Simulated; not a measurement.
Species: C3H4O, SMILES `C=CC=O` (C–C–C–O torsion 180°) (charge 0, multiplicity 1), formula C₃H₄O.

**Question.** How many basis functions does frozen-core CCSD(T)/aug-cc-pVTZ // B3LYP-D3(BJ)/def2-TZVPD use, how many core orbitals are frozen, and how many electrons are correlated?

**Answer.** 276 basis functions and 4 frozen orbitals, which leaves 22 correlated electrons. Core time is of the order of minutes.
